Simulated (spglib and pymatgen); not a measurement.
## Cd$_{5}$TeS$_{4}$: a form to analyse

```yaml
crystal:
  lattice:
    - [-2.15123, 2.15123, 15.08366]
    - [2.15123, -2.15123, 15.08366]
    - [2.15123, 2.15123, -15.08366]
  atoms:
    - { symbol: Cd, position: [0.80943, 0.80943, 0.00000] }
    - { symbol: Cd, position: [0.19057, 0.19057, 0.00000] }
    - { symbol: Cd, position: [0.59592, 0.59592, 0.00000] }
    - { symbol: Cd, position: [0.40408, 0.40408, 0.00000] }
    - { symbol: Cd, position: [0.00000, 0.00000, 0.00000] }
    - { symbol: Te, position: [0.75000, 0.25000, 0.50000] }
    - { symbol: S, position: [0.14321, 0.64321, 0.50000] }
    - { symbol: S, position: [0.35679, 0.85679, 0.50000] }
    - { symbol: S, position: [0.54824, 0.04824, 0.50000] }
    - { symbol: S, position: [0.95176, 0.45176, 0.50000] }
```

Write the same structure as an XYZ file.


```xyz
10
Lattice="-2.1512 2.1512 15.0837 2.1512 -2.1512 15.0837 2.1512 2.1512 -15.0837" Properties=species:S:1:pos:R:3 pbc="T T T"
Cd     0.0000     0.0000    24.4183
Cd     0.0000     0.0000     5.7490
Cd     0.0000     0.0000    17.9773
Cd     0.0000     0.0000    12.1900
Cd     0.0000     0.0000     0.0000
Te     0.0000     2.1512     7.5418
S      2.1512     0.0000     4.3203
S      2.1512     0.0000    10.7634
S      0.0000     2.1512     1.4553
S      0.0000     2.1512    13.6284
```

Coordinates from mp-1226820 of the Materials Project (computed, not measured). By spglib and pymatgen, symprec 0.01 Å.
